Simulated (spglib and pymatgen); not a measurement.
Total pair distribution g(r) of the ideal crystal, all pairs weighted alike, broadened by a Gaussian of σ = 0.08 Å:

| r (Å) | g(r) |
|---|---|
| 2.2 | 0.00 |
| 2.3 | 0.01 |
| 2.4 | 0.33 |
| 2.5 | 2.18 |
| 2.6 | 4.09 |
| 2.7 | 2.92 |
| 2.8 | 1.87 |
| 2.9 | 1.90 |
| 3.0 | 1.18 |
| 3.1 | 0.68 |
| 3.2 | 0.85 |
| 3.3 | 1.03 |
| 3.4 | 1.75 |
| 3.5 | 1.70 |
| 3.6 | 0.64 |
| 3.7 | 0.21 |
| 3.8 | 0.12 |
| 3.9 | 0.05 |
| 4.0 | 0.12 |
| 4.1 | 0.45 |
| 4.2 | 0.82 |
| 4.3 | 1.18 |
| 4.4 | 1.17 |
| 4.5 | 0.87 |
| 4.6 | 0.73 |
| 4.7 | 1.08 |
| 4.8 | 1.91 |
| 4.9 | 1.91 |
| 5.0 | 1.23 |
| 5.1 | 0.94 |
| 5.2 | 0.43 |
| 5.3 | 0.42 |
| 5.4 | 1.09 |
| 5.5 | 1.68 |
| 5.6 | 1.86 |
| 5.7 | 1.55 |
| 5.8 | 0.98 |
| 5.9 | 0.99 |
| 6.0 | 0.87 |

Which structure gives this pair distribution?
A) Ti5Ge4, Pnma (No. 62), a = 6.6540 Å, b = 12.7934 Å, c = 6.7582 Å, α = β = γ = 90.00°
B) Ti2Se, Pnma (No. 62), a = 17.7983 Å, b = 3.4615 Å, c = 9.5045 Å, α = β = γ = 90.00°
C) TiNi, Pmma (No. 51), a = 4.0860 Å, b = 2.8562 Å, c = 4.5868 Å, α = β = γ = 90.00°

B, Ti2Se, Pnma (No. 62), a = 17.7983 Å, b = 3.4615 Å, c = 9.5045 Å, α = β = γ = 90.00°

Other candidates: TiNi, DFT-relaxed, Materials Project mp-603347; Ti5Ge4, DFT-relaxed, Materials Project mp-1198692.

Structure: Materials Project mp-680576, relaxed with DFT. Worked out with spglib and pymatgen to 0.01 Å.
